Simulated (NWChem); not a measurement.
# C₃H₄BrF; SMILES FC1(Br)CC1

Results from NWChem. Pople sets run with spherical d functions. The geometry was optimised at PBE0/def2-SVP. Level: M05-2X/6-31G* with SMD (1 M gas to 1 M solution), gas-phase geometry.

| solvent | dielectric constant | solvation free energy (kcal/mol) | cavity-dispersion-structure term (kcal/mol) | dipole in solution (D) |
|---|---|---|---|---|
| water | 78.4 | -1.7 | 1.7 | 2.92 |
| n-hexane | 1.88 | ? | -3.2 | ? |
| chlorobenzene | 5.70 | -5.8 | -3.0 | 2.80 |
| ethylene glycol | 40.2 | -3.4 | 0.0 | 2.91 |
| tetrahydrofuran | 7.43 | -5.2 | -2.3 | 2.83 |

Question: Some entries are withheld; supply them.

Answer: 
- n-hexane, solvation free energy (kcal/mol): -4.7
- n-hexane, dipole in solution (D): 2.58
